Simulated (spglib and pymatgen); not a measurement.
Space group Fm-3m (No. 225); a = b = c = 6.0222 Å, α = β = γ = 90.00°

```tsv
atom	site	symmetry	x	y	z
Li	4a	m-3m	0.0000	0.0000	0.0000
Zn	8c	-43m	0.2500	0.2500	0.2500
Zn	4b	m-3m	0.5000	0.5000	0.5000
```

Task: Compute the powder pattern for Cu Kα radiation (λ = 1.54184 Å).

Result: Simulated powder pattern, Cu Kα, λ = 1.54184 Å (kinematic, ideal powder, no thermal factors, no anomalous dispersion; the 30 strongest lines at most, above 1 %, up to 2θ = 90°):

```
2θ (°)  d (Å)  I/Imax (%)          hkl
------  -----  ----------  -----------
25.62   3.477          24        (111)
29.67   3.011          12        (200)
42.46   2.129         100        (220)
50.25   1.816          11        (311)
52.65   1.738         3.2        (222)
61.60   1.506          16        (400)
67.83   1.382         4.2        (331)
69.85   1.347         3.8        (420)
77.68   1.229          30        (422)
83.39   1.159         3.0  (511)+(333)
```

The structure is the DFT-relaxed one (GGA, GGA+U or r2SCAN) of Materials Project entry mp-865907. (spglib and pymatgen; tolerance 0.01 Å.)
